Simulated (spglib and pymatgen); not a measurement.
K₂Ag₂GeSe₄: a form to analyse

```cif
data_Ag16Ge8K16Se32
_chemical_formula_sum 'K16 Ag16 Ge8 Se32'
_space_group_name_H-M_alt 'Fddd :1'
_space_group_IT_number 70
_space_group_name_Hall 'F 2 2 -1d'
_cell_length_a 6.71416
_cell_length_b 14.17283
_cell_length_c 22.15824
_cell_angle_alpha 90.000
_cell_angle_beta 90.000
_cell_angle_gamma 90.000
loop_
_atom_site_label
_atom_site_type_symbol
_atom_site_symmetry_multiplicity
_atom_site_Wyckoff_symbol
_atom_site_fract_x
_atom_site_fract_y
_atom_site_fract_z
_atom_site_occupancy
K1 K 16 g 0.00000 0.00000 0.31405 1
Ag1 Ag 16 g 0.00000 0.00000 0.07457 1
Ge1 Ge 8 b 0.50000 0.50000 0.50000 1
Se1 Se 32 h 0.30298 0.10542 0.06157 1
```

Problem. With the formal charges K +1, Ag +1, Ge +4, Se -2, give the electrostatic site potentials and the Ewald energy per formula unit.

Solution. Ewald energy -150.61 eV per K2Ag2GeSe4 (-14531 kJ/mol). Potentials: K (16g) -7.80 V, Ag (16g) -10.11 V, Ge (8b) -30.76 V, Se (32h) 17.80 V (zero of potential: the cell average). This is the point-charge term alone, without repulsion, polarisation or covalency.

Coordinates from mp-1188845 of the Materials Project (computed, not measured). Worked out with spglib and pymatgen to 0.01 Å.
